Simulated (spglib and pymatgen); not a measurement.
Space group Pnnm (No. 58); a = 5.3791 Å, b = 7.3404 Å, c = 5.7477 Å, α = 90.00°, β = 90.00°, γ = 90.00°

| atom | site | symmetry | x | y | z |
|---|---|---|---|---|---|
| Al | 4g | ..m | 0.2878 | 0.0857 | 0.0000 |
| Al | 2c | ..2/m | 0.0000 | 0.5000 | 0.0000 |
| H | 8h | 1 | 0.2972 | 0.0840 | 0.2983 |
| H | 4g | ..m | 0.5982 | 0.1379 | 0.0000 |
| H | 4g | ..m | 0.1743 | 0.3009 | 0.0000 |
| H | 2a | ..2/m | 0.0000 | 0.0000 | 0.0000 |

**Question.** Expand the sites to the full conventional cell.

**Answer.** 24 atoms, in fractional coordinates:

```json
[
 {"atom": "Al", "x": "0.2122", "y": "0.5857", "z": "0.5000"},
 {"atom": "Al", "x": "0.2878", "y": "0.0857", "z": "0.0000"},
 {"atom": "Al", "x": "0.7122", "y": "0.9143", "z": "0.0000"},
 {"atom": "Al", "x": "0.7878", "y": "0.4143", "z": "0.5000"},
 {"atom": "Al", "x": "0.0000", "y": "0.5000", "z": "0.0000"},
 {"atom": "Al", "x": "0.5000", "y": "0.0000", "z": "0.5000"},
 {"atom": "H", "x": "0.2028", "y": "0.5840", "z": "0.2017"},
 {"atom": "H", "x": "0.2028", "y": "0.5840", "z": "0.7983"},
 {"atom": "H", "x": "0.2972", "y": "0.0840", "z": "0.2983"},
 {"atom": "H", "x": "0.2972", "y": "0.0840", "z": "0.7017"},
 {"atom": "H", "x": "0.7028", "y": "0.9160", "z": "0.2983"},
 {"atom": "H", "x": "0.7028", "y": "0.9160", "z": "0.7017"},
 {"atom": "H", "x": "0.7972", "y": "0.4160", "z": "0.2017"},
 {"atom": "H", "x": "0.7972", "y": "0.4160", "z": "0.7983"},
 {"atom": "H", "x": "0.0982", "y": "0.3621", "z": "0.5000"},
 {"atom": "H", "x": "0.4018", "y": "0.8621", "z": "0.0000"},
 {"atom": "H", "x": "0.5982", "y": "0.1379", "z": "0.0000"},
 {"atom": "H", "x": "0.9018", "y": "0.6379", "z": "0.5000"},
 {"atom": "H", "x": "0.1743", "y": "0.3009", "z": "0.0000"},
 {"atom": "H", "x": "0.3257", "y": "0.8009", "z": "0.5000"},
 {"atom": "H", "x": "0.6743", "y": "0.1991", "z": "0.5000"},
 {"atom": "H", "x": "0.8257", "y": "0.6991", "z": "0.0000"},
 {"atom": "H", "x": "0.0000", "y": "0.0000", "z": "0.0000"},
 {"atom": "H", "x": "0.5000", "y": "0.5000", "z": "0.5000"}
]
```

Structure: Materials Project mp-570130, relaxed with DFT. By spglib and pymatgen, symprec 0.01 Å.
